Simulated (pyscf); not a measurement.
:C=C(F)–F [singlet] → F–C≡C–F, a group migration (singlet surface; C–F broken, C–F formed). PySCF, gas phase, ωB97X-D3(BJ)/def2-SVP geometries. MP2 and CC: frozen core, UHF for open shells. ΔMP2 is the change of the MP2 total energy from the triple- to the quadruple-zeta basis. Energies in kcal/mol from the reactant's lowest minimum found.

Small-basis levels: PySCF, no dispersion term, spherical d functions. AM1 to PM7: differences of heats of formation from MOPAC. GFN2-xTB: tblite. 

| level | barrier | reaction energy |
|---|---|---|
| HF/3-21G | 45.5 | -31.4 |
| BP86/6-31G* | 26.9 | -34.1 |
| PBE/6-31G* | 26.5 | -35.9 |
| B3LYP/STO-3G | 10.0 | -53.7 |
| B3LYP/3-21G | 27.5 | -46.0 |
| B3LYP/6-31G* | 33.6 | -31.6 |
| M06-2X/6-31G* | 36.0 | -34.8 |
| B3LYP/6-311+G** | 34.3 | -32.9 |
| B3LYP/def2-SVP | 36.2 | -34.7 |
| GFN2-xTB | 12.8 | -63.2 |
| AM1 | 38.3 | -55.8 |
| PM6 | 34.7 | -31.8 |
| CCSD(T)/def2-TZVPP + ΔMP2(QZVPP) | 37.8 | -29.9 |

Against the last row the barrier runs from -27.8 (B3LYP/STO-3G) to +7.7 kcal/mol (HF/3-21G). CCSD(T)/def2-TZVPP + ΔMP2(QZVPP) has limits of its own. This is the saddle that the search found; another between the same sides may lie lower. The CCSD(T) − MP2 part came from the unnamed code, without density fitting, on the same reference.
